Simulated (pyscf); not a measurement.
One four-centre exchange on the singlet surface with elements of a group swapped. ωB97M-D3(BJ)/def2-TZVP, kcal/mol, from the separated reactants. Structures and frequencies: ωB97X-D3(BJ)/def2-SVP in PySCF.

```csv
step,barrier,reaction energy,imaginary mode (i cm⁻¹)
H₃Ge–S–GeH₃ + HBr -> H₃Ge–Br + HS–GeH₃,20.6,-7.7,168
H₃Si–S–SiH₃ + HF → F–SiH₃ + H₃Si–SH,23.3,-16.9,887
H₃Si–S–SiH₃ + HCl -> H₃Si–Cl + H₃Si–SH,?,?,359
```

Complete the blanks.


- H₃Si–S–SiH₃ + HCl -> H₃Si–Cl + H₃Si–SH, barrier: 25.5
- H₃Si–S–SiH₃ + HCl -> H₃Si–Cl + H₃Si–SH, reaction energy: -8.0

Row 1: On the reactant side the descent ends in a complex, 5.4 kcal/mol under the separated species and 23.1 kcal/mol under the saddle at ωB97X-D3(BJ)/def2-TZVP. On the product side the descent ends in a complex (not fully relaxed), 5.3 kcal/mol under the separated species and 29.9 kcal/mol under the saddle at ωB97X-D3(BJ)/def2-TZVP. Row 2: On the reactant side the descent ends in a complex, 5.8 kcal/mol under the separated species and 30.1 kcal/mol under the saddle at ωB97X-D3(BJ)/def2-TZVP. Row 3: On the reactant side the descent ends in a complex, 4.6 kcal/mol under the separated species and 28.4 kcal/mol under the saddle at ωB97X-D3(BJ)/def2-TZVP. Each row is the saddle that its search found. Elements up to Kr have no core potential and no relativistic terms here.
